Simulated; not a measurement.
The band gap in a series of structures.

Cell A: TlF (rock salt, Fm-3m), 2 atoms in the cell; this is a cell whose start was taken from, or built on, an entry of a structure database, and that this text hasn't matched to a measured one, k-point mesh 10×10×10 on the run's own vectors.
```yaml
crystal:
  lattice:
    - [0.00000, 2.86184, 2.86184]
    - [2.86184, 0.00000, 2.86184]
    - [2.86184, 2.86184, 0.00000]
  atoms:
    - { symbol: Tl, position: [0.00000, 0.00000, 0.00000] }
    - { symbol: F, position: [0.50000, 0.50000, 0.50000] }
```

Cell B: TlF (Pbcm), 8 atoms in the cell, k-point mesh 8×6×6 on the run's own vectors.
```xyz
8
Lattice="0.0000 0.0000 -5.2082 0.0000 -5.6139 0.0000 -6.1136 0.0000 0.0000" Properties=species:S:1:pos:R:3 pbc="T T T"
Tl    -4.5573    -2.7543    -3.9062
Tl    -1.5563    -2.8596    -1.3021
Tl    -4.5573    -0.0526    -1.3021
Tl    -1.5563    -5.5613    -3.9062
F     -0.9106    -2.4236    -3.9062
F     -5.2030    -3.1903    -1.3021
F     -0.9106    -0.3834    -1.3021
F     -5.2030    -5.2306    -3.9062
```

Computed with an electronic-structure code (plane waves, PAW), the program's default PAW set, cutoff 500 eV. The structures are at rest with PBE+D3(BJ); other levels are single points on them. Neutral cells; Fermi-Dirac smearing of at most 0.05 eV in the solids, energies taken to zero width. The lattices are those relaxed with PBE+D3(BJ), so at other levels the solids can be strained. The structures are the rest points that the relaxations reached, not proven lowest. The runs are scalar-relativistic, without spin-orbit coupling. A dispersion term ran beside these levels; it doesn't touch the electrons. Gaps are highest filled to lowest empty Kohn-Sham level on the run's k-point mesh, states of defects and surfaces included; edges off the mesh make the true gap smaller, and under 0.08 eV counts as none; a gap is called direct where the least direct separation is within 0.02 eV of it.

Predict the band gap (eV) of each cell with r2SCAN.


```
cell         r2SCAN
----  -------------
A     2.65 (direct)
B     3.46 (direct)
```

With r2SCAN the value of B exceeds that of A by 0.81 eV.

The program is an electronic-structure code.
